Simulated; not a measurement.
# MgO (001) on Au(100): work function and capacitance, part 2 of 3

Wanted: Δφ, ε and EOT of MgO (001) on Au(100).

Plane-wave DFT, PBE-D3(BJ), built-in PAW (the session's first sound run).

So far, work function, upper face (eV): step 2 (the bare metal) 4.99; step 3 (6 atoms, units 1) 3.69; step 7 (8 atoms, units 2) 3.27.

**10. Response with the atoms held, 8 atoms, units 2**

This step: plane-wave DFT, PBE-D3(BJ), built-in PAW; a film on a metal in a field, atoms held.

This step gave:

```yaml
equivalent_conductor_thickness_p_eps_0ae: 12.41 Å
distance_between_the_outer_atoms: 10.62 Å
vacuum_equivalent_thickness: -0.3475 Å
film_thickness: 4.705 Å
```

Local field over the applied field, running mean. From the potentials at -0.1 and 0.1 V/Å; running mean over 1.989 and then 2.105 Å. Table of local field over applied field by z:

z (Å), local field over applied field and a bar:
```
      4.5      0.996 ##############################
      5.0      0.989 ##############################
      5.5      0.970 #############################
      6.0      0.928 ############################
      6.5      0.843 #########################
      7.0      0.709 #####################
      7.5      0.535 ################
      8.0      0.348 ##########
      8.5      0.188 #####
      9.0      0.080 ##
      9.5      0.025 #
     10.0      0.009 
     10.5      0.010 
     11.0      0.012 
     11.5      0.012 
     12.0      0.011 
     12.5      0.010 
     13.0      0.009 
     13.5      0.008 
     14.0      0.009 
     14.5      0.021 
     15.0      0.044 #
     15.5      0.077 ##
     16.0      0.114 ###
     16.5      0.144 ####
     17.0      0.169 #####
     17.5      0.190 ######
     18.0      0.205 ######
     18.5      0.215 ######
     19.0      0.223 #######
     19.5      0.253 #######
     20.0      0.324 ##########
     20.5      0.441 #############
     21.0      0.591 ##################
     21.5      0.739 ######################
     22.0      0.856 ##########################
     22.5      0.932 ############################
     23.0      0.971 #############################
     23.5      0.989 ##############################
     24.0      0.996 ##############################
```

The induced electron density oscillates, so the rows of the table below give means over windows of 0.5 Å about each position, cut where the curve ends. Its maxima inside the range that stand out by 2 % of the span (Å: e/Å³ per V/Å): 7.93: 0.00420, 8.96: 4.3e-4, 11.01: 2.3e-4, 13.80: 1.6e-4, 14.54: 4.1e-4, 15.27: 0, 16.74: 0.00102, 17.47: 6.9e-4, 18.94: 0.00194, 19.82: 5.2e-4. Its minima: 8.66: 2.3e-4, 9.84: -5.3e-4, 12.19: -6.8e-5, 14.24: -5.8e-5, 14.98: -5.1e-4, 15.71: -0.00197, 17.18: -9.1e-4, 18.06: -0.00202, 19.53: -6.8e-4, 20.56: -0.00349.

Electrons, planar mean, per unit field. Induced electron density against z; means over each step:

| z (Å) | induced electron density (e/Å³ per V/Å) |
| --- | --- |
| 4.5 | 1.3e-5 |
| 5.0 | 3.8e-5 |
| 5.5 | 1.1e-4 |
| 6.0 | 2.9e-4 |
| 6.5 | 7.2e-4 |
| 7.0 | 0.00169 |
| 7.5 | 0.00321 |
| 8.0 | 0.00385 |
| 8.5 | 0.00119 |
| 9.0 | 2.5e-4 |
| 9.5 | -3.2e-4 |
| 10.0 | -3.3e-4 |
| 10.5 | 1.2e-4 |
| 11.0 | 1.6e-4 |
| 11.5 | -9.2e-6 |
| 12.0 | -4.2e-5 |
| 12.5 | -3.9e-5 |
| 13.0 | -3.4e-6 |
| 13.5 | 5.2e-5 |
| 14.0 | 6.2e-5 |
| 14.5 | 1.8e-4 |
| 15.0 | -2.3e-4 |
| 15.5 | -0.00112 |
| 16.0 | -0.00113 |
| 16.5 | 6.1e-4 |
| 17.0 | 8.0e-5 |
| 17.5 | 9.9e-5 |
| 18.0 | -0.00158 |
| 18.5 | -2.0e-4 |
| 19.0 | 0.00164 |
| 19.5 | -8.6e-6 |
| 20.0 | -7.0e-4 |
| 20.5 | -0.00323 |
| 21.0 | -0.00278 |
| 21.5 | -0.00152 |
| 22.0 | -6.8e-4 |
| 22.5 | -2.8e-4 |
| 23.0 | -1.1e-4 |
| 23.5 | -4.1e-5 |
| 24.0 | -1.7e-5 |

From the metal's top layer to the film's top atom it is 4.7 Å, gap included. Seen from far outside, the potential is that of a bare conductor whose surface lies 0.35 Å over the top atom: the vacuum-equivalent thickness, -0.35 Å.

**11. Film on the metal, relaxed, 10 atoms, units 3**

This step: plane-wave DFT, PBE-D3(BJ), built-in PAW.

System of this step: 3 units of MgO (001) on Au(100). The cell holds 10 atoms: 4 Au, 3 Mg and 3 O. Cell: a = 2.977 Å, b = 2.977 Å, c = 30.299 Å, α = 90.0°, β = 90.0°, γ = 90.0°. Regions: metal, 4 atoms (4 Au); film, 6 atoms (3 Mg and 3 O). Vacuum lies along c.

File input.yaml:

```yaml
crystal:
  lattice:
    - [2.97691955, 0.0, 0.0]
    - [0.0, 2.97691955, 0.0]
    - [0.0, 0.0, 30.2993443986]
  atoms:
    - { symbol: Au, position: [0.5, 0.5, 0.2970361299] }
    - { symbol: Au, position: [0.0, 0.0, 0.3626959048] }
    - { symbol: Au, position: [0.5, 0.5, 0.4283556797] }
    - { symbol: Au, position: [0.0, 0.0, 0.4940154546] }
    - { symbol: Mg, position: [0.5, 0.5, 0.5640169693] }
    - { symbol: O, position: [0.0, 0.0, 0.5640169693] }
    - { symbol: Mg, position: [0.0, 0.0, 0.6334904197] }
    - { symbol: O, position: [0.5, 0.5, 0.6334904197] }
    - { symbol: Mg, position: [0.5, 0.5, 0.7029638701] }
    - { symbol: O, position: [0.0, 0.0, 0.7029638701] }
kpoints:
  mp_grid: { grid: [12, 12, 1] }
hamiltonian:
  xc: pbe
  dispersion: d3bj
scf:
  occupations: { method: fermi_dirac, width: 0.1 }
  convergence: { dr2_threshold: 1.0e-09 }
efield:
  axis: 3
  dipole_correction: true
  ramp_position: 0.97
  ramp_width: 0.06
relax:
  f_tol: 0.01
  max_steps: 90
  constraints: [{ sites: [0, 1] }]
output:
  write_potential: true
  write_density: true
  volumetric_format: npy
```

The run is started by

```sh
> dft run input.yaml --threads 4 --pin off --max-ram 12288MiB --backend cpu --events-out ev --progress --plain --runs-dir out
```

Wall time 1.9 min (4 threads of Arm Neoverse V1, shared host); peak memory 0.92 GiB.

The steps of the relaxation:

| step | energy less that of the first step (eV) | largest force component (eV/Å) |
| --- | --- | --- |
| 1 | 0.0000 | 2.9238 |
| 2 | -0.3339 | 0.9296 |
| 3 | -0.4291 | 0.1479 |
| 4 | -0.4103 | 0.6230 |
| 5 | -0.4398 | 0.0461 |
| 6 | -0.4415 | 0.0137 |
| 7 | -0.4416 | 0.0047 |

Relaxation step 4 was tried and not accepted.

The run keeps the 8 symmetry operations that it works with, so distortions that break them were not tested.

The atoms that moved most (Å):

| atom | dx | dy | dz | length |
| --- | --- | --- | --- | --- |
| O10 | 0.000 | 0.000 | 0.420 | 0.420 |
| O6 | 0.000 | 0.000 | 0.393 | 0.393 |
| Mg7 | 0.000 | 0.000 | 0.388 | 0.388 |
| O8 | 0.000 | 0.000 | 0.372 | 0.372 |
| Mg9 | 0.000 | 0.000 | 0.367 | 0.367 |
| Mg5 | 0.000 | 0.000 | 0.337 | 0.337 |
| Au4 | 0.000 | 0.000 | -0.052 | 0.052 |
| Au3 | 0.000 | 0.000 | -0.015 | 0.015 |

The relaxation took 7 steps and lowered the energy by 0.44 eV; the largest force on the free atoms ends at 0.0047 eV/Å.

The work function is now 3.29 eV, -1.71 eV from the bare metal.

**12. Atoms held, 10 atoms, units 3, field 0.1 V/Å**

File input.yaml:

```yaml
crystal:
  lattice:
    - [2.97691955, 0.0, 0.0]
    - [0.0, 2.97691955, 0.0]
    - [0.0, 0.0, 30.2993443986]
  atoms:
    - { symbol: Au, position: [0.5, 0.5, 0.2970361299] }
    - { symbol: Au, position: [0.0, 0.0, 0.3626959048] }
    - { symbol: Au, position: [0.5, 0.5, 0.4278550262] }
    - { symbol: Au, position: [0.0, 0.0, 0.4922910659] }
    - { symbol: Mg, position: [0.5, 0.5, 0.5751256376] }
    - { symbol: O, position: [0.0, 0.0, 0.5769890276] }
    - { symbol: Mg, position: [0.0, 0.0, 0.6462825785] }
    - { symbol: O, position: [0.5, 0.5, 0.6457715157] }
    - { symbol: Mg, position: [0.5, 0.5, 0.7150824269] }
    - { symbol: O, position: [0.0, 0.0, 0.7168407285] }
kpoints:
  mp_grid: { grid: [12, 12, 1] }
hamiltonian:
  xc: pbe
  dispersion: d3bj
scf:
  occupations: { method: fermi_dirac, width: 0.1 }
  convergence: { dr2_threshold: 1.0e-10 }
efield:
  axis: 3
  dipole_correction: true
  ramp_position: 0.97
  ramp_width: 0.06
  amplitude: 0.1
output:
  write_potential: true
  write_density: true
  volumetric_format: npy
```

Wall time 28 s (4 threads); peak memory 1 GiB; 1.8 min of CPU time.

The dipole is 0.152 e·Å.

**13. Single point, 10 atoms, units 3, field -0.1 V/Å**

input.yaml: that of step 12 with these lines changed.

```diff
@@ -29,3 +29,3 @@
   ramp_width: 0.06
-  amplitude: 0.1
+  amplitude: -0.1
 output:
```

It took 28 s on 4 threads; peak memory 1 GiB.

The dipole is 0.0167 e·Å.

**14. Response with the atoms held, 10 atoms, units 3**

This step: plane-wave DFT, PBE-D3(BJ), built-in PAW; a film on a metal in a field, atoms held.

Local field over the applied field, running mean. From the potentials at -0.1 and 0.1 V/Å; running mean over 1.989 and then 2.105 Å. The local field over applied field by z:

| z (Å) | local field over applied field |
| --- | --- |
| 5 | 0.989 |
| 6 | 0.927 |
| 7 | 0.708 |
| 8 | 0.347 |
| 9 | 0.0792 |
| 10 | 0.00879 |
| 11 | 0.0115 |
| 12 | 0.0110 |
| 13 | 0.0101 |
| 14 | 0.0102 |
| 15 | 0.0468 |
| 16 | 0.118 |
| 17 | 0.178 |
| 18 | 0.230 |
| 19 | 0.270 |
| 20 | 0.278 |
| 21 | 0.262 |
| 22 | 0.326 |
| 23 | 0.573 |
| 24 | 0.844 |
| 25 | 0.968 |
| 26 | 0.995 |

From the metal's top layer to the film's top atom it is 6.8 Å, gap included. Seen from far outside, the potential is that of a bare conductor whose surface lies 0.35 Å under the top atom: the vacuum-equivalent thickness, 0.35 Å.

**15. Film on the metal, relaxed, 14 atoms, units 5**

This step: plane-wave DFT, PBE-D3(BJ), built-in PAW.

System of this step: 5 units of MgO (001) on Au(100). The cell holds 14 atoms: 4 Au, 5 Mg and 5 O. Its edges and angles: a = 2.977 Å, b = 2.977 Å, c = 34.509 Å, α = 90.0°, β = 90.0°, γ = 90.0°. Regions: metal, 4 atoms (4 Au); film, 10 atoms (5 Mg and 5 O). Vacuum lies along c.

File input.yaml:

```yaml
crystal:
  lattice:
    - [2.97691955, 0.0, 0.0]
    - [0.0, 2.97691955, 0.0]
    - [0.0, 0.0, 34.5093443986]
  atoms:
    - { symbol: Au, position: [0.5, 0.5, 0.2607989273] }
    - { symbol: Au, position: [0.0, 0.0, 0.318448476] }
    - { symbol: Au, position: [0.5, 0.5, 0.3760980248] }
    - { symbol: Au, position: [0.0, 0.0, 0.4337475736] }
    - { symbol: Mg, position: [0.5, 0.5, 0.4952091874] }
    - { symbol: O, position: [0.0, 0.0, 0.4952091874] }
    - { symbol: Mg, position: [0.0, 0.0, 0.5562071588] }
    - { symbol: O, position: [0.5, 0.5, 0.5562071588] }
    - { symbol: Mg, position: [0.5, 0.5, 0.6172051301] }
    - { symbol: O, position: [0.0, 0.0, 0.6172051301] }
    - { symbol: Mg, position: [0.0, 0.0, 0.6782031014] }
    - { symbol: O, position: [0.5, 0.5, 0.6782031014] }
    - { symbol: Mg, position: [0.5, 0.5, 0.7392010727] }
    - { symbol: O, position: [0.0, 0.0, 0.7392010727] }
kpoints:
  mp_grid: { grid: [12, 12, 1] }
hamiltonian:
  xc: pbe
  dispersion: d3bj
scf:
  occupations: { method: fermi_dirac, width: 0.1 }
  convergence: { dr2_threshold: 1.0e-09 }
efield:
  axis: 3
  dipole_correction: true
  ramp_position: 0.97
  ramp_width: 0.06
relax:
  f_tol: 0.01
  max_steps: 90
  constraints: [{ sites: [0, 1] }]
output:
  write_potential: true
  write_density: true
  volumetric_format: npy
```

Elapsed: 3.7 min, on 4 threads; peak memory 1.2 GiB; 14 min of CPU time.

Step by step:

| step | energy less that of the first step (eV) | largest force component (eV/Å) |
| --- | --- | --- |
| 1 | 0.0000 | 3.0177 |
| 2 | -0.3339 | 0.9197 |
| 3 | -0.4272 | 0.1434 |
| 4 | -0.4046 | 0.6968 |
| 5 | -0.4378 | 0.0387 |
| 6 | -0.4410 | 0.0110 |
| 7 | -0.4411 | 0.0057 |

Relaxation step 4 was tried and not accepted.

Forces are held to the 8 operations that the run works with; a distortion that breaks them can't arise in this run.

The atoms that moved most (Å):

| atom | dx | dy | dz | length |
| --- | --- | --- | --- | --- |
| O14 | 0.000 | 0.000 | 0.415 | 0.415 |
| O6 | 0.000 | 0.000 | 0.390 | 0.390 |
| Mg11 | 0.000 | 0.000 | 0.379 | 0.379 |
| Mg7 | 0.000 | 0.000 | 0.379 | 0.379 |
| O10 | 0.000 | 0.000 | 0.376 | 0.376 |
| O12 | 0.000 | 0.000 | 0.373 | 0.373 |
| Mg9 | 0.000 | 0.000 | 0.372 | 0.372 |
| O8 | 0.000 | 0.000 | 0.369 | 0.369 |

The relaxed structure:

```cif
data_structure
_symmetry_space_group_name_H-M 'P 1'
_symmetry_Int_Tables_number 1
_cell_length_a 2.9769
_cell_length_b 2.9769
_cell_length_c 34.5093
_cell_angle_alpha 90.000
_cell_angle_beta 90.000
_cell_angle_gamma 90.000
_cell_volume 305.82
loop_
_atom_site_label
_atom_site_type_symbol
_atom_site_fract_x
_atom_site_fract_y
_atom_site_fract_z
_atom_site_occupancy
Au1 Au 0.50000 0.50000 0.26080 1
Au2 Au 0.00000 0.00000 0.31845 1
Au3 Au 0.50000 0.50000 0.37564 1
Au4 Au 0.00000 0.00000 0.43220 1
Mg5 Mg 0.50000 0.50000 0.50492 1
O6 O 0.00000 0.00000 0.50651 1
Mg7 Mg 0.00000 0.00000 0.56718 1
O8 O 0.50000 0.50000 0.56691 1
Mg9 Mg 0.50000 0.50000 0.62799 1
O10 O 0.00000 0.00000 0.62810 1
Mg11 Mg 0.00000 0.00000 0.68920 1
O12 O 0.50000 0.50000 0.68901 1
Mg13 Mg 0.50000 0.50000 0.74975 1
O14 O 0.00000 0.00000 0.75124 1
```

Running mean over 1.989 and then 2.105 Å of the planar mean; the ramp of the sawtooth is left out. Electron's electrostatic potential energy less the Fermi level against z:

z (Å), electron's electrostatic potential energy less the Fermi level (eV) and a bar from the least value:
```
        4       5.01 ##############################
        5       5.00 ##############################
        6       4.90 ##############################
        7       3.38 ##########################
        8      -1.50 ###############
        9      -6.37 ####
       10      -7.92 #
       11      -8.16 
       12      -8.25 
       13      -8.30 
       14      -8.24 
       15      -6.97 ###
       16      -5.44 ######
       17      -6.07 #####
       18      -7.03 ###
       19      -7.03 ###
       20      -7.12 ###
       21      -7.16 ###
       22      -7.14 ###
       23      -7.14 ###
       24      -7.13 ###
       25      -7.04 ###
       26      -5.97 #####
       27      -1.66 ###############
       28       2.41 ########################
       29       3.23 ##########################
       30       3.27 ##########################
       31       3.28 ##########################
```

The relaxation took 7 steps and lowered the energy by 0.44 eV; the largest force on the free atoms ends at 0.0057 eV/Å.

By hand: a sheet of dipoles makes a step −p/(ε₀A) in the electron's potential. With e/ε₀ = 180.95 V·Å, p = 0.08475 e·Å and A = 8.86 Å², that is −180.95 × (0.08475) / 8.86 = -1.731 eV, and the two vacuum levels of the run differ by -1.731 eV.

The work function is now 3.28 eV, -1.72 eV from the bare metal.

**16. Single point, 14 atoms, units 5, field 0.1 V/Å**

File input.yaml:

```yaml
crystal:
  lattice:
    - [2.97691955, 0.0, 0.0]
    - [0.0, 2.97691955, 0.0]
    - [0.0, 0.0, 34.5093443986]
  atoms:
    - { symbol: Au, position: [0.5, 0.5, 0.2607989273] }
    - { symbol: Au, position: [0.0, 0.0, 0.318448476] }
    - { symbol: Au, position: [0.5, 0.5, 0.3756437698] }
    - { symbol: Au, position: [0.0, 0.0, 0.4322035477] }
    - { symbol: Mg, position: [0.5, 0.5, 0.5049234228] }
    - { symbol: O, position: [0.0, 0.0, 0.5065127456] }
    - { symbol: Mg, position: [0.0, 0.0, 0.5671840277] }
    - { symbol: O, position: [0.5, 0.5, 0.5669137244] }
    - { symbol: Mg, position: [0.5, 0.5, 0.627994874] }
    - { symbol: O, position: [0.0, 0.0, 0.6280959003] }
    - { symbol: Mg, position: [0.0, 0.0, 0.6891982355] }
    - { symbol: O, position: [0.5, 0.5, 0.6890128078] }
    - { symbol: Mg, position: [0.5, 0.5, 0.7497546694] }
    - { symbol: O, position: [0.0, 0.0, 0.7512367288] }
kpoints:
  mp_grid: { grid: [12, 12, 1] }
hamiltonian:
  xc: pbe
  dispersion: d3bj
scf:
  occupations: { method: fermi_dirac, width: 0.1 }
  convergence: { dr2_threshold: 1.0e-10 }
efield:
  axis: 3
  dipole_correction: true
  ramp_position: 0.97
  ramp_width: 0.06
  amplitude: 0.1
output:
  write_potential: true
  write_density: true
  volumetric_format: npy
```

It took 52 s on 4 threads; peak memory 1.3 GiB.

The dipole is 0.167 e·Å.

**17. Atoms held, 14 atoms, units 5, field -0.1 V/Å**

input.yaml: that of step 16 with these lines changed.

```diff
@@ -33,3 +33,3 @@
   ramp_width: 0.06
-  amplitude: 0.1
+  amplitude: -0.1
 output:
```

The job ended after 52 s (4 threads; peak memory 1.3 GiB; 3.2 min of CPU time).

The dipole is 0.00301 e·Å.

**18. Response with the atoms held, 14 atoms, units 5**

This step: plane-wave DFT, PBE-D3(BJ), built-in PAW; a film on a metal in a field, atoms held.

[end of part 2 of 3]

[Logs are printed without paths, hosts, clocks, repeated set-up lines and the standing remarks that a program may print on its own settings, such as how far it seeks lower states.]

[Hosts, paths, dates, database ids (printed as entryN), source tags and the programs' standing remarks are cut or masked in the printed files.]

[Maps of the electrostatic potential energy from the program leave out the sawtooth potential of an applied field or a dipole correction, so their vacuum need not be flat; planar profiles and work functions include it.]
